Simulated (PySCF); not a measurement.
Gas-phase reaction: 2 Ga2O + 2 H2O2 → 4 GaH + 3 O2

Computed with PySCF and rigid-rotor harmonic-oscillator thermochemistry at 1 bar. S°(298 K) at PBE0/def2-TZVP differs from the NASA 1993 table for H2O2 (-8 J/mol/K); whether the harmonic model or the table's entry is off was not settled. † marks an energy on the PBE0/def2-TZVP geometry and frequencies. MP2 freezes the core. Open shells (unrestricted): O2 (multiplicity 3); the rest are closed-shell singlets. B3LYP is the form with VWN-RPA correlation. Ga: all electrons, no relativistic terms. No R ln 2 is added for the mirror-image form of H2O2. GaH: computed as isolated molecules; such fragments, hydroxides, amides, oligomers or adducts are transient or little studied in the gas. MP2 isn't extrapolated to the basis-set limit; its ΔH°(298 K) is 1241.7 kJ in def2-SVP and 1372.4 kJ in def2-TZVPP. The harmonic model lacks anharmonicity and excited electronic states, which grow with temperature; levels with a mode under 35 cm⁻¹ are left out. Internal rotation in H2O2 is treated as a harmonic vibration of one conformer, which makes the entropy rough. Soft modes under 120 cm⁻¹ make the harmonic entropy rough for Ga2O.

ΔH° and ΔS° at 298 K: B3LYP/def2-TZVP† 1186 kJ, 386 J/K; BLYP/def2-TZVP† 1163 kJ, 386 J/K; MP2/def2-TZVPP† 1372 kJ, 386 J/K; PBE0/def2-SVP† 1157 kJ, 386 J/K.

### Question
With the heat capacities included, give log10 K (1 bar) at 600, 1000, 1200, 1600, 1800 K from B3LYP/def2-TZVP†, BLYP/def2-TZVP†, MP2/def2-TZVPP†, PBE0/def2-SVP†.

### Answer
```csv
T (K),B3LYP/def2-TZVP†,BLYP/def2-TZVP†,MP2/def2-TZVPP†,PBE0/def2-SVP†
600,-83.1,-81.1,-99.3,-80.5
1000,-41.8,-40.6,-51.5,-40.2
1200,-31.5,-30.5,-39.6,-30.2
1600,-18.6,-17.9,-24.7,-17.7
1800,-14.3,-13.7,-19.8,-13.5
```
